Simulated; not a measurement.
A set of related cells and their density of states at the Fermi level.

Cell A: W (bcc, Im-3m), 1 atom in the cell; spin state with PBE: run without spin, k-point mesh 26×26×26 on the run's own vectors.
```
CELL_PARAMETERS angstrom
     -1.59185     1.59185     1.59185
      1.59185    -1.59185     1.59185
      1.59185     1.59185    -1.59185
ATOMIC_POSITIONS crystal
  W  0.00000 0.00000 0.00000
```

Cell B: W (P4₂/mnm), 30 atoms in the cell, strained: lattice held at the given values; this is a cell whose start was taken from, or built on, an entry of a structure database, and that this text hasn't matched to a measured one; spin state with PBE: run without spin, k-point mesh 5×5×9 on the run's own vectors.
```yaml
crystal:
  lattice:
    - [9.79112, 0.00000, 0.00000]
    - [0.00000, 9.79112, 0.00000]
    - [0.00000, 0.00000, 5.08438]
  atoms:
    - { symbol: W, position: [0.00000, 0.50000, 0.24989] }
    - { symbol: W, position: [0.50000, 0.00000, 0.75011] }
    - { symbol: W, position: [0.93810, 0.75836, 0.24998] }
    - { symbol: W, position: [0.75836, 0.06190, 0.75002] }
    - { symbol: W, position: [0.06190, 0.24164, 0.24998] }
    - { symbol: W, position: [0.24164, 0.93810, 0.75002] }
    - { symbol: W, position: [0.43810, 0.74164, 0.75002] }
    - { symbol: W, position: [0.25836, 0.43810, 0.24998] }
    - { symbol: W, position: [0.56190, 0.25836, 0.75002] }
    - { symbol: W, position: [0.74164, 0.56190, 0.24998] }
    - { symbol: W, position: [0.86942, 0.03341, 0.25001] }
    - { symbol: W, position: [0.03341, 0.13058, 0.74999] }
    - { symbol: W, position: [0.13058, 0.96659, 0.25001] }
    - { symbol: W, position: [0.96659, 0.86942, 0.74999] }
    - { symbol: W, position: [0.36942, 0.46659, 0.74999] }
    - { symbol: W, position: [0.53341, 0.36942, 0.25001] }
    - { symbol: W, position: [0.63058, 0.53341, 0.74999] }
    - { symbol: W, position: [0.46659, 0.63058, 0.25001] }
    - { symbol: W, position: [0.89937, 0.60063, 0.74995] }
    - { symbol: W, position: [0.60063, 0.10063, 0.25005] }
    - { symbol: W, position: [0.10063, 0.39937, 0.74995] }
    - { symbol: W, position: [0.39937, 0.89937, 0.25005] }
    - { symbol: W, position: [0.68687, 0.81313, 0.00117] }
    - { symbol: W, position: [0.81313, 0.31313, 0.99883] }
    - { symbol: W, position: [0.31313, 0.18687, 0.00117] }
    - { symbol: W, position: [0.18687, 0.68687, 0.99883] }
    - { symbol: W, position: [0.81312, 0.31312, 0.50118] }
    - { symbol: W, position: [0.31312, 0.18688, 0.49882] }
    - { symbol: W, position: [0.18688, 0.68688, 0.50118] }
    - { symbol: W, position: [0.68688, 0.81312, 0.49882] }
```

Plane-wave PAW calculations with the program, its default PAW set, cutoff 500 eV. The structures are at rest with PBE, within the held lattices; other levels are single points on them. Neutral cells; Fermi-Dirac smearing of at most 0.10 eV in the solids, energies taken to zero width. The lattices are those relaxed with PBE or held as stated, so at other levels the solids can be strained. Larger cells are relaxed from a start prepared with the learned potential CHGNet till forces fall under 0.03 eV/Å, which some starts already meet. The structures are the rest points that the relaxations reached, not proven lowest. The runs are scalar-relativistic, without spin-orbit coupling. A dispersion term ran beside these levels; it doesn't touch the electrons. Both spins, broadened by a Gaussian of 0.2 eV on the run's mesh.

Question: What does r2SCAN give for the density of states at the Fermi level of each cell (states/eV per atom)?

Answer: 
| cell | r2SCAN |
|---|---|
| A | 0.41 |
| B | 0.64 |

With r2SCAN the value of B exceeds that of A by 0.23 states/eV per atom.
